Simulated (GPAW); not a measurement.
# Near-edge structure at the N K edge of rock-salt (TiN)₁₋ₓ(TaN)ₓ at x = 0.125, part 3 of 3

What does the N K edge look like in rock-salt (TiN)₁₋ₓ(TaN)ₓ at x = 0.125?

GPAW 26.7.0; X-ray absorption from dipole matrix elements to empty bands, plane-wave PAW LDA.

So far. Step 5 (Spectrum with XCH, N atom 2): Main maxima below 24 eV (height): 1.7 eV (2.37), 4.3 eV (1.21), 7.2 eV (1.07), 11.9 eV (1.57) and 17.2 eV (0.60). A K edge sees empty p states; the first features are N p mixed into the empty d states of the Ta and Ti neighbours, and the broad ones above probably into the cations' higher empty bands. Step 5 (Spectrum with XCH, N atom 2): The total-energy difference is 401.98 eV.

### 7. Spectrum with XCH, Ti atom 1

The holes are 6.0 Å apart. The excited electron is kept in the cell, where it fills the lowest empty states and screens the hole. After the field has converged, empty bands are computed with the density fixed and the dipole matrix elements are summed.

The absorber has 6 N at 2.12 Å (octahedral).

File xas.py:

```python
import numpy as np
from ase import Atoms
from ase.parallel import parprint, paropen
from gpaw import GPAW, PW, FermiDirac, Mixer, MixerDif, setup_paths
from gpaw.test import gen
setup_paths.insert(0, '.')
gen('Ti', name='fch1s', xcname='LDA', corehole=(1, 0, 1), write_xml=True)
from gpaw.mpi import world
world.barrier()

atoms = Atoms('TiNTiNTiNTiNTiNTiNTaNTiN',
    cell=[[0, 4.2525, 4.2525],
     [4.2525, 0, 4.2525],
     [4.2525, 4.2525, 0]],
    scaled_positions=[[0.0000377, 0.9994591, 0.9999069],
     [0.751083, 0.2478768, 0.2516375],
     [0.9993367, 0.9994632, 0.4999984],
     [0.7512153, 0.2480812, 0.7486682],
     [0.000331, 0.4991957, 0.9998486],
     [0.7498811, 0.7497623, 0.249611],
     [0.9995103, 0.4996075, 0.5000766],
     [0.7512325, 0.7512765, 0.7485529],
     [0.4993584, 0.9998606, 0.9999857],
     [0.2484526, 0.2482191, 0.2513446],
     [0.4993121, 0.9994518, 0.5002477],
     [0.2496209, 0.2496962, 0.7498112],
     [0.499708, 0.4995328, 0.0004167],
     [0.2482076, 0.7504964, 0.2518593],
     [0.4998577, 0.4997222, 0.5001669],
     [0.2481654, 0.750886, 0.7488823]],
    pbc=True)
atoms.calc = calc = GPAW(legacy_gpaw=True, mode=PW(500, force_complex_dtype=True), xc='LDA', setups={0: 'fch1s'},
    kpts={'size': (5, 5, 5), 'gamma': True}, occupations=FermiDirac(0.1),
    charge=-1, mixer=Mixer(0.1, 5, 50), maxiter=150,
    convergence={'density': 0.0001, 'eigenstates': 1e-6}, txt='scf.txt')
energy = atoms.get_potential_energy() + calc.get_reference_energy()
ef = calc.get_fermi_level()
out = dict(energy=energy, fermi=ef, forces=atoms.get_forces().tolist())
parprint(f'all-electron energy {energy:.4f} eV, Fermi level {ef:.4f} eV')
ev = np.array([[calc.get_eigenvalues(k, s) for k in range(len(calc.get_ibz_k_points()))] for s in range(calc.get_number_of_spins())])
out['homo'], out['lumo'], out['counts'] = ev[ev < ef].max(), ev[ev > ef].min(), sorted(set((ev < ef).sum((0, 2)).tolist()))
out['filled'] = (ev[:, 0] < ef).sum(1).tolist()

from ase.units import Ha
from gpaw.xas import dipole_matrix_elements
nb = int(calc.get_number_of_electrons() / 2) + 121
top, nb = nb, nb + 8 + nb // 12
nscf = calc.fixed_density(kpts={'size': (6, 6, 6), 'gamma': True}, nbands=nb,
    convergence={'bands': top, 'eigenstates': 5e-3}, maxiter=60, txt='nscf.txt')
cell = atoms.cell.array
ops = [cell.T @ U.T @ np.linalg.inv(cell.T) for U in nscf.wfs.kd.symmetry.op_scc]
E = np.arange(-6, 30, 0.1)
fwhm = np.interp(E, [4, 25], [0.94, 3.5])
Y, X, zero, highest = 0, 0, 1e9, 1e9
for spin in range(nscf.get_number_of_spins()):
    wfs = nscf.wfs
    mine = wfs.bd.get_slice()  # this rank's bands
    A = dipole_matrix_elements(wfs.setups[0])
    eps = np.zeros((wfs.kd.nibzkpts, nb))
    d = np.zeros((3, A.shape[1], wfs.kd.nibzkpts, nb), complex)
    for kpt in wfs.kpt_u:
        if kpt.s == spin and 0 in kpt.P_ani:
            eps[kpt.k, mine] = kpt.eps_n * Ha
            d[:, :, kpt.k, mine] = (kpt.weight * wfs.nspins / 2) ** 0.5 * np.inner(A, kpt.P_ani[0])
    world.sum(eps)
    world.sum(d)
    T = np.einsum('amkn,bmkn->abkn', d, d.conj()).real
    T = sum(np.einsum('ai,ijkn,bj->abkn', R, T, R) for R in ops) / len(ops)
    empty = eps > ef
    zero, highest = min(zero, eps[empty].min()), min(highest, eps[:, top - 1].min())
    lines = [(eps, T, empty)] if spin == 0 else lines + [(eps, T, empty)]
for eps, T, empty in lines:
    f = np.einsum('aakn->akn', T).reshape(3, -1)
    x = eps.ravel() - zero
    w = np.interp(x, E, fwhm) / 2.35482
    g = np.exp(-0.5 * ((E[:, None] - x) / w) ** 2) / (w * (2 * np.pi) ** 0.5)
    Y = Y + (f * empty.ravel()) @ g.T
    X = X + (f * ~empty.ravel()) @ g.T
out.update(E=E.round(2).tolist(), xas=Y.tolist(), xes=X.tolist(), zero=zero, valid=highest - zero, nk=len(eps), nb=nb)
for i in range(0, len(E), 10):
    parprint(f'{E[i]:7.2f}', *(f'{v:10.3e}' for v in Y[:, i]))
import json
with paropen('out.json', 'w') as f:
    json.dump(out, f)
```

On the command line:

```
$ OMP_NUM_THREADS=1 mpirun -n 4 gpaw python xas.py
```

Numbers of over 12 decimals in the logs are rounded to 6 here.

The program printed:

```text
Input parameters:
  charge: -1
  convergence: {density: 0.0001,
                eigenstates: 1e-06}
  kpts: {gamma: True,
         size: (5, 5, 5)}
  maxiter: 150
  mixer: {backend: pulay,
          beta: 0.1,
          method: separate,
          nmaxold: 5,
          weight: 50}
  mode: {ecut: 500.0,
         force_complex_dtype: True,
         name: pw}
  occupations: {fixmagmom: False,
[...]
*d    :     0.333350
--------------------------------

Diagonalizing with gridspacing h=0.050

state   all-electron     PAW
-------------------------------
3s:      -2.983269    -2.983558
3p:      -2.108060    -2.108705
3d:      -0.666650    -0.667242
*f:                   -0.026873
-------------------------------
all-electron energy -593098.2219 eV, Fermi level 12.4497 eV
[...]
28.00  5.418e-07  5.412e-07  5.518e-07
  29.00  5.447e-07  5.438e-07  5.731e-07
[key lines of the parts left out:]
Converged after 23 iterations.
Dipole moment: (0.167405, 0.061554, 0.275104) |e|*Ang
Free energy:   -173.753438
Fermi level: 12.44973
```

It took 11 min on 4 MPI ranks of Arm Neoverse V2, shared host; peak memory 1.1 GiB; 44 min of CPU time.

The Ti K spectrum, Ti atom 1, excited-electron core hole (neutral cell) (energy from the lowest empty level; intensity scaled to a mean of 1 over the first 20 eV):

```csv
E (eV),isotropic,ε ∥ x,ε ∥ z
-2.0,0.00,0.00,0.00
-1.4,0.00,0.00,0.00
-0.8,0.00,0.00,0.00
-0.2,0.01,0.01,0.01
0.4,0.03,0.03,0.03
1.0,0.06,0.06,0.06
1.6,0.10,0.10,0.11
2.2,0.14,0.13,0.15
2.8,0.13,0.13,0.13
3.4,0.28,0.29,0.25
4.0,0.44,0.44,0.44
4.6,0.31,0.30,0.34
5.2,0.12,0.11,0.13
5.8,0.14,0.15,0.12
6.4,0.31,0.31,0.30
7.0,0.51,0.49,0.54
7.6,0.71,0.70,0.73
8.2,0.81,0.82,0.79
8.8,0.81,0.83,0.78
9.4,0.78,0.79,0.75
10.0,0.75,0.76,0.73
10.6,0.77,0.77,0.77
11.2,0.92,0.90,0.95
11.8,1.19,1.16,1.25
12.4,1.49,1.47,1.51
13.0,1.69,1.72,1.63
13.6,1.77,1.82,1.67
14.2,1.77,1.80,1.71
14.8,1.83,1.83,1.82
15.4,2.02,2.02,2.01
16.0,2.28,2.29,2.25
16.6,2.44,2.46,2.40
17.2,2.36,2.38,2.30
17.8,2.04,2.08,1.97
18.4,1.65,1.69,1.56
19.0,1.32,1.35,1.25
19.6,1.12,1.13,1.09
20.2,1.01,1.01,1.02
20.8,0.95,0.93,0.99
21.4,0.90,0.87,0.95
22.0,0.85,0.82,0.91
22.6,0.80,0.77,0.86
23.2,0.76,0.74,0.82
23.8,0.74,0.72,0.78
24.4,0.74,0.73,0.76
25.0,0.78,0.78,0.79
25.6,0.86,0.86,0.85
26.2,0.94,0.95,0.94
26.8,1.03,1.03,1.03
27.4,1.09,1.09,1.10
28.0,1.13,1.12,1.14
28.6,1.14,1.13,1.17
29.2,1.15,1.13,1.19
29.8,1.16,1.13,1.22
```

Main maxima below 29 eV (height): 4.1 eV (0.44), 8.5 eV (0.82) and 16.7 eV (2.44). A K edge sees empty p states. The first eV above the zero hold little dipole weight, as the lowest empty bands are of d character; the main edge, of 4p character, rises through 0.6 near 7 eV above the zero.

The total-energy difference is 4970.52 eV. One term is added: -22.68 eV, since the hole is spin-paired here and a spin-polarised one costs that much less in the free atom (computed apart). The photon energy is then 4947.84 eV. The tabulated edge of the element is 4966 eV. The functional leaves an error in such absolute values: in the free atom LDA prices this hole 13.2 eV below PBE (computed apart), and PBE is itself good to a few eV.

### 8. Outcome

```yaml
absorber_and_edge: N K, atom 2 of the ground-state input (counted from 1)
surroundings: 1 Ti at 2.11 Å, 4 Ti at 2.13 Å and 1 Ta at 2.14 Å (octahedral)
highest_intensity_below_16_ev: 1.7 eV above the zero, height 2.37
photon_energy_of_the_zero_with_the_added_terms: 394.2 eV (raw 402.0 eV; LDA puts this hole about 4 eV below PBE, itself good to a few eV)
```

**Reading.** The N K edge of atom 2, with 1 Ti at 2.11 Å, 4 Ti at 2.13 Å and 1 Ta at 2.14 Å (octahedral), has its highest intensity of the first 16 eV at 1.7 eV above the zero, near 396 eV in photon energy (LDA puts this hole about 4 eV below PBE, itself good to a few eV), 2.4 times the mean level of the first 20 eV (Gaussian full width 0.9 eV up to 4 eV, rising linearly to 3.5 eV at 25 eV). At the N K edge of atom 2 polarisation matters most near 6.0 eV, where the curves differ by 1.9 on this scale. The holes are only 6.0 Å apart, so the shape is probably not converged with cell size; no larger cell was run here.

[Banner, clock and machine lines of the logs are left out without a mark of their own.]

[Logs are printed without paths, hosts, clocks, repeated set-up lines and the standing remarks that a program may print on its own settings, such as how far it seeks lower states.]

[Hosts, paths, dates, database ids (printed as entryN), source tags and the programs' standing remarks are cut or masked in the printed files.]

[Lists of maxima count a maximum above −3 eV only where it reaches 4 % of the highest in the window and stands out from its surroundings by 2 % of it (1.5 % where it reaches 55 %); shoulders and weaker maxima are passed over, and of the rest the first, up to two pre-edge ones and the few strongest are named.]
